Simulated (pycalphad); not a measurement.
# Mg-Cu-Al at 327 °C

All values are pycalphad results on the COST 507 light-alloy database (1999) (1 atm), not direct measurements. These are 1990s assessments: newer ones move some temperatures and phases. Amounts are mole fractions of atoms.

Q: What is the equilibrium state of Mg-24.91Cu-8.846Al (wt.%)?

A: HCP_A3 0.690 (<0.01 Cu, 0.41 Al wt.%); LAVES_C36 0.181 (57.2 Cu, 22.0 Al wt.%); LAVES_C15 0.128 (61.7 Cu, 18.3 Al wt.%).

Q: What is the equilibrium state of Mg-20.2Cu-6.78Al (wt.%)?

A: HCP_A3 0.765 (<0.01 Cu, 0.41 Al wt.%); LAVES_C15 0.160 (61.7 Cu, 18.3 Al wt.%); LAVES_C36 0.074 (57.2 Cu, 22.0 Al wt.%).

Q: What is the equilibrium state of Mg-15.05Cu-8.869Al (wt.%)?

A: HCP_A3 0.792 (<0.01 Cu, 2.0 Al wt.%); LAVES_C36 0.208 (52.4 Cu, 25.9 Al wt.%).

Q: What is the equilibrium state of Mg-9.633Cu-2.149Al (wt.%)?

A: HCP_A3 0.911 (0.01 Cu, 0.06 Al wt.%); LAVES_C15 0.089 (66.3 Cu, 14.4 Al wt.%).

Database names, with the compositions (at.%) that they take in these runs: LAVES_C15: Cu 39-46 Mg 33 Al 20-27; LAVES_C36: Al 32-37 Cu 30-35 Mg 33. HCP_A3 is hcp.
